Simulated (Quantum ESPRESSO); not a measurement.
Habitual settings against a tight run: CaH2 (P1, 6 atoms in the cell)

Self-consistent single point.

```
CELL_PARAMETERS angstrom
      1.89406    -3.31060     0.00000
      1.89406     3.31060     0.00000
      0.00000     0.00000     5.34611
ATOMIC_POSITIONS crystal
  Ca 0.15855 0.82872 0.75422
  Ca 0.84681 0.16463 0.24808
  H  0.82182 0.16114 0.75056
  H  0.17684 0.84528 0.24423
  H  0.49664 0.50132 0.50341
  H  0.49934 0.49891 0.99951
```

Level of theory: LDA (PZ), GBRV 1.5 ultrasoft (LDA) pseudopotentials (plane waves; Quantum ESPRESSO).

Base settings: ecutwfc = 40 Ry; ecutrho = 200 Ry; occupations = fixed; potentials = {Ca: ca_lda_v1.uspp.F.UPF, H: h_lda_v1.4.uspp.F.UPF}; K_POINTS = automatic 7 7 4 0 0 0; nbnd = 18; conv_thr = 1e-10 Ry; mixing_beta = 0.7.

Tight run (finer mesh or higher cutoff; not a proven limit): ecutwfc: 40 Ry → 56 Ry; ecutrho: 200 Ry → 280 Ry; conv_thr: 1e-10 Ry → 7.3e-11 Ry; K_POINTS: automatic 7 7 4 0 0 0 → automatic 10 10 6 0 0 0. It gave top of the valence band (on the code's own zero) 7.01 eV; gap on the k-point mesh 0.34 eV; pressure -4.03 GPa; largest force (vector length) 0.231 eV/Å.

Quick runs, as changes from the base:
- A: the base itself
- B: ecutwfc: 40 Ry → 28 Ry; ecutrho: 200 Ry → 224 Ry; pseudopotentials: {Ca: ca_lda_v1.uspp.F.UPF, H: h_lda_v1.4.uspp.F.UPF} → {Ca: Ca_pbe_v1.uspp.F.UPF, H: H.pbe-rrkjus_psl.1.0.0.UPF}; K_POINTS: automatic 7 7 4 0 0 0 → automatic 8 8 8 0 0 0; input_dft: default → pbesol [PBEsol]
- C: ecutwfc: 40 Ry → 24 Ry; ecutrho: 200 Ry → 120 Ry; K_POINTS: automatic 7 7 4 0 0 0 → automatic 6 6 6 0 0 0
- D: ecutwfc: 40 Ry → 32 Ry; ecutrho: 200 Ry → 160 Ry; occupations: fixed → smearing; nbnd: 18 → default; K_POINTS: automatic 7 7 4 0 0 0 → automatic 6 6 6 0 0 0; smearing: default → fd; degauss: default → 0.019992 Ry
- E: ecutwfc: 40 Ry → 44 Ry; ecutrho: 200 Ry → 352 Ry; occupations: fixed → smearing; nbnd: 18 → default; conv_thr: 1e-10 Ry → 7.3e-05 Ry; pseudopotentials: {Ca: ca_lda_v1.uspp.F.UPF, H: h_lda_v1.4.uspp.F.UPF} → {Ca: Ca_pbe_v1.uspp.F.UPF, H: H.pbe-rrkjus_psl.1.0.0.UPF}; K_POINTS: automatic 7 7 4 0 0 0 → automatic 2 2 2 0 0 0; smearing: default → fd; and 2 further keys [PBEsol]
- F: ecutwfc: 40 Ry → 20 Ry; ecutrho: 200 Ry → 100 Ry; occupations: fixed → smearing; nbnd: 18 → default; K_POINTS: automatic 7 7 4 0 0 0 → automatic 2 2 2 1 1 1; smearing: default → gauss; degauss: default → 0.0147 Ry

Energies are extrapolated to zero smearing width, which holds to low order in the width alone (under cold and Methfessel-Paxton smearing the free energy itself is taken).

Dashes: energy of B, E, another energy zero; gap of D, E, no gap found; time of E, F, under 30 s.

Gaps are read on each run's own mesh, which may miss the band edges.

† marks runs with another functional, U, potentials or spin treatment: their distance from the tight run is not a convergence error alone.

The count of work is k-points × plane waves × bands × iterations; it is no time. Core times come from one kind of shared machine and are given to one figure; runs under 30 s give none.

The starting cell comes from a database of computed structures (which also holds hypothetical and non-ambient phases and stackings), without a prior relaxation at this level. Its atoms were displaced at random from the sites of space group no. 63. In the base run, with a pressure of about -4 GPa the cell is away from its equilibrium volume at this level.

| run | energy less tight (meV/atom) | pressure less tight (GPa) | largest miss in a force vector (eV/Å) | gap on the mesh less tight (eV) | count of work / tight | core time / tight (rough) |
|---|---|---|---|---|---|---|
| A | 0.7 | 0.00 | 0.001 | 0.079 | 0.20 | 0.2 |
| B† | – | 1.38 | 0.013 | 0.178 | 0.27 | 0.3 |
| C | 4.4 | -0.39 | 0.003 | -0.077 | 0.10 | 0.1 |
| D | 2.0 | -0.03 | 0.009 | – | 0.13 | 0.1 |
| E† | – | 3.19 | 0.162 | – | 0.0065 | – |
| F | 25.7 | -4.71 | 0.062 | 3.075 | 0.0025 | – |

Among the runs at the tight run's level, the energy misses run from 0.7 to 25.7 meV/atom.

Left out of this page: 1 run of the series outside the window shown, repeating another row's setting, or not comparable.
